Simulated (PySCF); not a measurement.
Gas-phase reaction: 3 HCOOH = 3 O₂ + 2 H + C₃H₄ (allene)

Method: PySCF energies plus ideal-gas RRHO corrections (1 bar). 'Table' is the NASA 1993 thermochemical table (part measured, part estimated). † marks an energy on the PBE0/def2-TZVP geometry and frequencies; other levels use their own. MP2 and CCSD(T) freeze the core. 6-31G* has spherical d functions here. Open shells (unrestricted): O₂ (multiplicity 3), H (multiplicity 2); the rest are closed-shell singlets. B3LYP is the form with VWN-RPA correlation. MP2 isn't extrapolated to the basis-set limit; its ΔH°(298 K) is 1715.0 kJ in def2-SVP and 1779.0 kJ in def2-TZVPP. CCSD(T) isn't extrapolated to the basis-set limit; its ΔH°(298 K) is 1686.2 kJ in def2-SVP and 1731.6 kJ in def2-TZVPP. The harmonic model lacks anharmonicity and excited electronic states, which grow with temperature; levels with a mode under 35 cm⁻¹ are left out. Internal rotation in HCOOH is treated as a harmonic vibration of one conformer, which makes the entropy rough.

ΔH° and ΔS° at 298 K: table 1763 kJ, 342 J/K; B3LYP/6-31G* 1634 kJ, 342 J/K; CCSD(T)/def2-SVP† 1686 kJ, 342 J/K; HF/def2-TZVP† 1458 kJ, 342 J/K; MP2/def2-TZVPP† 1779 kJ, 342 J/K; PBE0/def2-SVP† 1680 kJ, 342 J/K.

Question: With the heat capacities included, give log10 K at 500, 600, 800, 1600, 2500 K for each.

Answer: 
| T (K) | table | B3LYP/6-31G* | CCSD(T)/def2-SVP† | HF/def2-TZVP† | MP2/def2-TZVPP† | PBE0/def2-SVP† |
|---|---|---|---|---|---|---|
| 500 | -166.0 | -152.5 | -158.0 | -134.2 | -167.7 | -157.4 |
| 600 | -135.2 | -123.9 | -128.5 | -108.6 | -136.5 | -127.9 |
| 800 | -96.6 | -88.0 | -91.4 | -76.6 | -97.5 | -91.0 |
| 1600 | -38.6 | -34.0 | -35.7 | -28.3 | -38.7 | -35.5 |
| 2500 | -17.9 | -14.5 | -15.6 | -10.9 | -17.6 | -15.5 |
Ten kJ in ΔG° is worth 1.04 decades in K at 500 K and 0.21 at 2500 K. Holding ΔH° and ΔS° at their 298 K values would give -19.0 (table), -16.3 (B3LYP/6-31G*), -17.4 (CCSD(T)/def2-SVP†) at 2500 K.
